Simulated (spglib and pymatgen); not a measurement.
The cell below is in an arbitrary setting: basis, origin, orientation and order of atoms are not standard.

```
PrCd3
1.0
   -2.97583   -11.19785     5.01536
    3.87289     3.20116    -1.14899
    3.20563     8.29733    -0.76083
Cd Pr
3 1
Direct
  0.58377   0.56813   0.71607
  0.33377   0.56813   0.71607
  0.83377   0.56813   0.71607
  0.08377   0.56813   0.71607
```

Question: Reduce this cell to its standard setting and name the space group.

Answer: Cubic, point group m-3m, Pearson symbol cF16; the primitive cell holds 4 atoms. Sites, in one of the equivalent choices of origin:

Space group Fm-3m (No. 225); a = b = c = 7.289 Å, α = β = γ = 90.00°

| atom | site | symmetry | x | y | z |
|---|---|---|---|---|---|
| Pr | 4a | m-3m | 0.0000 | 0.0000 | 0.0000 |
| Cd | 8c | -43m | 0.2500 | 0.2500 | 0.2500 |
| Cd | 4b | m-3m | 0.5000 | 0.5000 | 0.5000 |

Coordinates from mp-862755 of the Materials Project (computed, not measured). Analysis: spglib and pymatgen, 0.01 Å.
